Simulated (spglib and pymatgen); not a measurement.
# Er$_{2}$Mo$_{2}$C$_{3}$ structure problem

```cif
data_C6Er4Mo4
_chemical_formula_sum 'Er4 Mo4 C6'
_space_group_name_H-M_alt 'C2/m'
_space_group_IT_number 12
_space_group_name_Hall '-C 2y'
_cell_length_a 11.60426
_cell_length_b 3.31345
_cell_length_c 5.66237
_cell_angle_alpha 90.000
_cell_angle_beta 111.861
_cell_angle_gamma 90.000
loop_
_space_group_symop_operation_xyz
  'x, y, z'
  '-x, -y, -z'
  '-x, y, -z'
  'x, -y, z'
  'x+1/2, y+1/2, z'
  '-x+1/2, -y+1/2, -z'
  '-x+1/2, y+1/2, -z'
  'x+1/2, -y+1/2, z'
loop_
_atom_site_label
_atom_site_type_symbol
_atom_site_symmetry_multiplicity
_atom_site_Wyckoff_symbol
_atom_site_fract_x
_atom_site_fract_y
_atom_site_fract_z
_atom_site_occupancy
Er1 Er 4 i 0.38927 0.00000 0.17371 1
Mo1 Mo 4 i 0.15627 0.00000 0.32679 1
C1 C 4 i 0.24820 0.00000 0.73537 1
C2 C 2 a 0.00000 0.00000 0.00000 1
```

**Question.** Compute the powder pattern for Cu Kα radiation (λ = 1.54184 Å).

**Answer.** Simulated powder pattern, Cu Kα, λ = 1.54184 Å (kinematic, ideal powder, no thermal factors, no anomalous dispersion; the 30 strongest lines at most, above 1 %, up to 2θ = 90°):

```
2θ (°)  d (Å)  I/Imax (%)       hkl
------  -----  ----------  --------
16.87   5.255         6.4     (001)
27.79   3.211          17     (201)
28.18   3.167          14     (110)
31.18   2.869          26  (-4 0 1)
31.34   2.854          14  (-1 1 1)
31.85   2.809          40  (-2 0 2)
33.28   2.692          44     (400)
34.12   2.628          23     (002)
34.63   2.590         100     (111)
36.55   2.459          93  (-3 1 1)
37.91   2.373          12  (-4 0 2)
43.59   2.076          24     (202)
43.85   2.065          12  (-3 1 2)
49.71   1.834         8.4  (-6 0 2)
50.54   1.806          21     (510)
55.46   1.657          18     (020)
56.43   1.631          18  (-3 1 3)
57.24   1.609          12  (-1 1 3)
59.05   1.564          17     (511)
62.87   1.478         6.1  (-7 1 1)
63.44   1.466          13     (113)
64.13   1.452          13  (-7 1 2)
64.77   1.439         8.8  (-8 0 1)
65.01   1.435         6.5  (-4 2 1)
65.40   1.427          11  (-2 2 2)
66.24   1.411          12     (420)
66.70   1.402         7.5  (-2 0 4)
66.75   1.401         6.4     (022)
73.07   1.295          10     (222)
86.46   1.125         8.1     (910)
```

Coordinates from mp-3776 of the Materials Project (computed, not measured). Worked out with spglib and pymatgen to 0.01 Å.
